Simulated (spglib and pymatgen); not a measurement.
## Cs₂KCrF₆ structure problem

An unreduced description of a crystal follows.

```cif
data_CrCs2F6K
_chemical_formula_sum 'Cr1 Cs2 F6 K1'
_space_group_name_H-M_alt 'P 1'
_space_group_IT_number 1
_cell_length_a 6.49322
_cell_length_b 11.24659
_cell_length_c 9.18280
_cell_angle_alpha 65.905
_cell_angle_beta 90.000
_cell_angle_gamma 30.000
loop_
_space_group_symop_operation_xyz
  'x, y, z'
loop_
_atom_site_label
_atom_site_type_symbol
_atom_site_fract_x
_atom_site_fract_y
_atom_site_fract_z
_atom_site_occupancy
Cr1 Cr 0.63769 0.74450 0.04090 1
Cs1 Cs 0.13769 0.74450 0.29090 1
Cs2 Cs 0.13769 0.74450 0.79090 1
F1 F 0.63769 0.74450 0.82705 1
F2 F 0.20999 0.17220 0.82705 1
F3 F 0.78229 0.17220 0.82705 1
F4 F 0.06539 0.31680 0.25475 1
F5 F 0.63769 0.74450 0.25475 1
F6 F 0.49309 0.31680 0.25475 1
K1 K 0.63769 0.74450 0.54090 1
```

Q: Reduce this cell to its standard setting and name the space group.

A: Cubic, point group m-3m, Pearson symbol cF40; the primitive cell holds 10 atoms. Sites, in one of the equivalent choices of origin:

Space group Fm-3m (No. 225); a = 9.1828 Å, b = 9.1828 Å, c = 9.1828 Å, α = 90.00°, β = 90.00°, γ = 90.00°

| atom | site | symmetry | x | y | z |
|---|---|---|---|---|---|
| K | 4b | m-3m | 0.5000 | 0.5000 | 0.5000 |
| Cs | 8c | -43m | 0.2500 | 0.2500 | 0.2500 |
| Cr | 4a | m-3m | 0.0000 | 0.0000 | 0.0000 |
| F | 24e | 4m.m | 0.0000 | 0.0000 | 0.2138 |

The structure is the DFT-relaxed one (GGA, GGA+U or r2SCAN) of Materials Project entry mp-560956. (spglib and pymatgen; tolerance 0.01 Å.)
